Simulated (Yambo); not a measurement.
BSE-type run in Yambo on Ba$_{2}$NCl (space group R-3m, No. 166) under isotropic strain of -3 % on all lattice vectors, at zero momentum.

Quantum ESPRESSO step (PBEsol, PseudoDojo standard norm-conserving files, scalar-relativistic):
```
&CONTROL
  calculation = 'nscf'
  pseudo_dir = './pseudo'
  outdir = './out'
/
&SYSTEM
  ibrav = 0
  nat = 4
  ntyp = 3
  ecutwfc = 84.0
  ecutrho = 336.0
  occupations = 'fixed'
  force_symmorphic = .true.
  nbnd = 62
/
&ELECTRONS
  conv_thr = 4e-09
  diago_full_acc = .true.
  diago_thr_init = 1e-08
/
ATOMIC_SPECIES
N 14.0070 N.upf
Cl 35.4500 Cl.upf
Ba 137.3270 Ba.upf
CELL_PARAMETERS angstrom
  1.962266233762   1.132914938284   7.309533774004
 -1.962266233762   1.132914938284   7.309533774004
  0.000000000000  -2.265829876569   7.309533774004
ATOMIC_POSITIONS crystal
N   0.500000000000   0.500000000000   0.500000000000
Cl   0.000000000000   0.000000000000   0.000000000000
Ba   0.232634567000   0.232634567000   0.232634567000
Ba   0.767365433000   0.767365433000   0.767365433000
K_POINTS automatic
4 4 4 0 0 0
```

Yambo input:
```
rim_cut
optics
bse
bss
dipoles
em1s
RandQpts= 1000000
RandGvec= 1 Ry
FFTGvecs= 40 Ry
Chimod= "HARTREE"
BSKmod= "SEX"
BSEmod= "resonant"
BSSmod= "hs"
BSENGexx= 15 Ry
BSENGBlk= 4 Ry
% KfnQP_E
 0.741 | 1.0 | 1.0 |
%
% BSEQptR
 1 | 1 |
%
% BSEBands
 11 | 29 |
%
% BEnRange
 0.0 | 10.1 | eV
%
% BDmRange
 0.15 | 0.15 | eV
%
BEnSteps= 202
% BLongDir
 0.0 | 0.0 | 1.0 |
%
BSHayTrs= -0.02
BSSNEig= 24
WRbsWF
% BndsRnXs
 1 | 58 |
%
NGsBlkXs= 4 Ry
% LongDrXs
 1.0 | 1.0 | 1.0 |
%
```

From the report:

The dimension is k points × valence × conduction bands = 64 × 6 × 13 = 4992.
```
  [SLEPC] Approach                          : Krylov-Schur
  [SLEPC] Number of requested eigenvalues   :  24
  [SLEPC] Number of eigenvalues        [NEV]:  24
   [K] Dimension                                    :   4992
   [K] Bands                                        :  11  29
   [K] Exchange res                                 : yes
   [K] Correlation res                              : yes
   [K] W interaction is bare                        : no
   [K] RL vectors exchange                          :   665
   [K] RL vectors correlation                       :  105
   [W] Matrix size                                  :  105
   [W] Bands                                        :    1   58
   [W] Coulomb Cutoff                               : none
   [W] Hxc Kernel                                   : HARTREE
```

Geometry strained from the cell relaxed with PBEsol, atoms relaxed again.

The structure is a Materials Project entry; no match was found in the copy of COD used, and its stability was not checked.
